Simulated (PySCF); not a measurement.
Gas-phase reaction: Sr(OH)2 ⇌ Sr + 2 O + 2 H

Computed with PySCF and rigid-rotor harmonic-oscillator thermochemistry at 1 bar. 'Table' is the NASA 1993 thermochemical table (part measured, part estimated). † marks an energy on the PBE0/def2-TZVP geometry and frequencies; other levels use their own. MP2 and CCSD(T) freeze the core. Open shells (unrestricted): O (multiplicity 3, electronic degeneracy 9), H (multiplicity 2); the rest are closed-shell singlets. Spin-orbit splitting is ignored; it lowers the true energy and changes the entropy of O. B3LYP is the form with VWN-RPA correlation. Sr: scalar-relativistic def2 core potential, no spin-orbit coupling. For this reaction the table lies outside the span of B3LYP, CCSD(T), M06-2X, MP2, PBE0, r2SCAN, ωB97M-V, ωB97X-V in their largest bases here; which side is off was not settled. MP2 isn't extrapolated to the basis-set limit; its ΔH°(298 K) is 1567.2 kJ in def2-SVP and 1670.0 kJ in def2-TZVPP. CCSD(T) isn't extrapolated to the basis-set limit; its ΔH°(298 K) is 1505.7 kJ in def2-SVP and 1599.3 kJ in def2-TZVPP. The harmonic model lacks anharmonicity and excited electronic states, which grow with temperature; levels with a mode under 35 cm⁻¹ are left out. Soft modes under 120 cm⁻¹ make the harmonic entropy rough for Sr(OH)2. The table's entry may be an old estimate for Sr(OH)2 (not checked at source).

log10 K (1 bar standard state):

| T (K) | table | B3LYP/def2-TZVP† | CCSD(T)/def2-SVP† | HF/def2-TZVP† | MP2/def2-SVP† | PBE0/def2-TZVP |
|---|---|---|---|---|---|---|
| 1000 | -66.4 | -63.3 | -56.4 | -32.8 | -59.6 | -62.7 |
| 1200 | -51.6 | -49.0 | -43.2 | -23.5 | -45.8 | -48.4 |
| 1400 | -40.9 | -38.7 | -33.7 | -16.9 | -36.0 | -38.2 |
| 1600 | -33.0 | -31.0 | -26.6 | -11.9 | -28.6 | -30.5 |
| 2500 | -12.8 | -11.5 | -8.7 | 0.8 | -10.0 | -11.2 |
Ten kJ in ΔG° is worth 0.52 decades in K at 1000 K and 0.21 at 2500 K.
